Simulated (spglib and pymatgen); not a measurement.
Simulated powder pattern, Cu Kα, λ = 1.54184 Å (kinematic, ideal powder, no thermal factors, no anomalous dispersion; the 14 strongest lines at most, above 1 %, up to 2θ = 90°):

```csv
2θ (°),I/Imax (%)
12.88,100
25.93,22
27.67,25
28.49,29
29.24,20
29.92,12
31.38,45
33.35,28
34.69,13
38.90,27
42.72,16
48.97,20
49.28,12
52.69,14
```

**Question.** Pick the candidate that matches the pattern.
(A) K2Hg3S4, Pbcn (No. 60), a = 10.6620 Å, b = 6.6326 Å, c = 13.7452 Å, α = β = γ = 90.00°
(B) K3TaS4, Pnma (No. 62), a = 9.3128 Å, b = 10.7564 Å, c = 9.4702 Å, α = β = γ = 90.00°
(C) KBi3S5, Pnma (No. 62), a = 16.7031 Å, b = 4.0815 Å, c = 17.7808 Å, α = β = γ = 90.00°
(D) K3Cr11S18, C2/m (No. 12), a = 21.3504 Å, b = 3.5095 Å, c = 16.5228 Å, α = γ = 90.00°, β = 99.80°

**Answer.** A, K2Hg3S4, Pbcn (No. 60), a = 10.6620 Å, b = 6.6326 Å, c = 13.7452 Å, α = β = γ = 90.00°

Other candidates: K3TaS4, DFT-relaxed, Materials Project mp-18148; KBi3S5, DFT-relaxed, Materials Project mp-1223584; K3Cr11S18, DFT-relaxed, Materials Project mp-654008.

Coordinates from mp-1211986 of the Materials Project (computed, not measured). Analysis: spglib and pymatgen, 0.01 Å.
